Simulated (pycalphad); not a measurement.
Source of the numbers: pycalphad with the COST 507 light-alloy database (1999); pressure 1 atm. The data set is of 1999 and partly superseded. Amounts are mole fractions of atoms.

Task: Give the equilibrium state of Al-4.256Cu-1.126Mg (wt.%) at 352 °C.

Result: fcc, fraction 0.953, with 1.0 Cu, 0.91 Mg wt.%; ALCU_THETA, fraction 0.034, with 53.7 Cu, no Mg wt.%; SPHASE, fraction 0.013, with 44.8 Cu, 17.1 Mg wt.%.

Task: Give the equilibrium state of Al-4.256Cu-1.126Mg (wt.%) at 627 °C.

Result: fcc, fraction 0.594, with 0.91 Cu, 0.59 Mg wt.%; liquid, fraction 0.406, with 8.9 Cu, 1.9 Mg wt.%.

Database names, with the compositions (at.%) that they take in these runs: ALCU_THETA: Al 67 Cu 32; SPHASE: Al 50 Cu 25 Mg 25. An entry "none" or "no" means that the model of the phase leaves that element out.
